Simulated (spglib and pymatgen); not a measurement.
Simulated powder pattern, Cu Kα, λ = 1.54184 Å (kinematic, ideal powder, no thermal factors, no anomalous dispersion; the 14 strongest lines at most, above 1 %, up to 2θ = 90°):

```json
[
 {"2θ (°)": "14.96", "I/Imax (%)": "53"},
 {"2θ (°)": "15.06", "I/Imax (%)": "52"},
 {"2θ (°)": "16.98", "I/Imax (%)": "100"},
 {"2θ (°)": "18.12", "I/Imax (%)": "85"},
 {"2θ (°)": "19.32", "I/Imax (%)": "39"},
 {"2θ (°)": "23.10", "I/Imax (%)": "27"},
 {"2θ (°)": "26.67", "I/Imax (%)": "25"},
 {"2θ (°)": "32.29", "I/Imax (%)": "52"},
 {"2θ (°)": "32.65", "I/Imax (%)": "48"},
 {"2θ (°)": "33.23", "I/Imax (%)": "46"},
 {"2θ (°)": "42.62", "I/Imax (%)": "26"},
 {"2θ (°)": "42.68", "I/Imax (%)": "29"},
 {"2θ (°)": "43.59", "I/Imax (%)": "28"},
 {"2θ (°)": "50.24", "I/Imax (%)": "35"}
]
```

### Question
Pick the candidate that matches the pattern.
(A) KSbCl6, C2/c (No. 15), a = 12.0316 Å, b = 6.3447 Å, c = 11.9472 Å, α = γ = 90.00°, β = 100.08°
(B) KSbO3, R-3, hexagonal axes (No. 148), a = b = 5.3978 Å, c = 18.2673 Å, α = β = 90.00°, γ = 120.00°
(C) K5CuSb2, R-3m, hexagonal axes (No. 166), a = b = 5.9494 Å, c = 28.0898 Å, α = β = 90.00°, γ = 120.00°
(D) K2SbF5, Cmcm (No. 63), a = 6.2240 Å, b = 13.1385 Å, c = 6.5225 Å, α = β = γ = 90.00°

### Answer
A, KSbCl6, C2/c (No. 15), a = 12.0316 Å, b = 6.3447 Å, c = 11.9472 Å, α = γ = 90.00°, β = 100.08°

Other candidates: K5CuSb2, DFT-relaxed, Materials Project mp-27999; K2SbF5, DFT-relaxed, Materials Project mp-3379; KSbO3, DFT-relaxed, Materials Project mp-547792.

Coordinates from mp-1211377 of the Materials Project (computed, not measured). Worked out with spglib and pymatgen to 0.01 Å.
